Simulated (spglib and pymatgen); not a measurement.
Space group P6₃/mcm (No. 193); a = b = 8.0897 Å, c = 5.6664 Å, α = β = 90.00°, γ = 120.00°

| atom | site | symmetry | x | y | z |
|---|---|---|---|---|---|
| Hf | 4d | 3.2 | 0.3333 | 0.6667 | 0.0000 |
| Hf | 6g | m2m | 0.2241 | 0.2241 | 0.7500 |
| Al | 6g | m2m | 0.4034 | 0.4034 | 0.2500 |
| N | 2b | -3.m | 0.0000 | 0.0000 | 0.0000 |

### Question
List all atoms of the conventional cell.

### Answer
18 atoms, in fractional coordinates:

| atom | x | y | z |
|---|---|---|---|
| Hf | 0.3333 | 0.6667 | 0.0000 |
| Hf | 0.3333 | 0.6667 | 0.5000 |
| Hf | 0.6667 | 0.3333 | 0.0000 |
| Hf | 0.6667 | 0.3333 | 0.5000 |
| Hf | 0.0000 | 0.2241 | 0.2500 |
| Hf | 0.0000 | 0.7759 | 0.7500 |
| Hf | 0.2241 | 0.0000 | 0.2500 |
| Hf | 0.2241 | 0.2241 | 0.7500 |
| Hf | 0.7759 | 0.0000 | 0.7500 |
| Hf | 0.7759 | 0.7759 | 0.2500 |
| Al | 0.0000 | 0.4034 | 0.7500 |
| Al | 0.0000 | 0.5966 | 0.2500 |
| Al | 0.4034 | 0.0000 | 0.7500 |
| Al | 0.4034 | 0.4034 | 0.2500 |
| Al | 0.5966 | 0.0000 | 0.2500 |
| Al | 0.5966 | 0.5966 | 0.7500 |
| N | 0.0000 | 0.0000 | 0.0000 |
| N | 0.0000 | 0.0000 | 0.5000 |

Coordinates from mp-977347 of the Materials Project (computed, not measured). Worked out with spglib and pymatgen to 0.01 Å.
